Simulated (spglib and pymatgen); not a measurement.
Simulated powder pattern, Co Kα, λ = 1.79026 Å (kinematic, ideal powder, no thermal factors, no anomalous dispersion; the 14 strongest lines at most, above 1 %, up to 2θ = 90°):

| 2θ (°) | I/Imax (%) |
|---|---|
| 15.66 | 65 |
| 22.27 | 70 |
| 31.63 | 58 |
| 33.25 | 100 |
| 34.54 | 23 |
| 35.54 | 73 |
| 39.23 | 91 |
| 42.46 | 56 |
| 42.65 | 24 |
| 43.59 | 25 |
| 47.48 | 65 |
| 50.14 | 26 |
| 64.67 | 37 |
| 79.86 | 34 |

Problem. Pick the candidate that matches the pattern.
A) ZnSiO3, P2₁/c (No. 14), a = 9.4287 Å, b = 9.3124 Å, c = 5.2993 Å, α = γ = 90.00°, β = 100.51°
B) Tb2SiO5, P2₁/c (No. 14), a = 9.0710 Å, b = 6.9112 Å, c = 6.7040 Å, α = γ = 90.00°, β = 106.61°
C) Zn(Bi3O5)4, I23 (No. 197), a = b = c = 10.1979 Å, α = β = γ = 90.00°
D) Ho2SiO5, P2₁/c (No. 14), a = 9.0199 Å, b = 6.8026 Å, c = 6.6501 Å, α = γ = 90.00°, β = 105.42°

Solution. A, ZnSiO3, P2₁/c (No. 14), a = 9.4287 Å, b = 9.3124 Å, c = 5.2993 Å, α = γ = 90.00°, β = 100.51°

Other candidates: Zn(Bi3O5)4, DFT-relaxed, Materials Project mp-28402; Tb2SiO5, DFT-relaxed, Materials Project mp-1208518; Ho2SiO5, DFT-relaxed, Materials Project mp-17065.

Coordinates from mp-641917 of the Materials Project (computed, not measured). (spglib and pymatgen; tolerance 0.01 Å.)
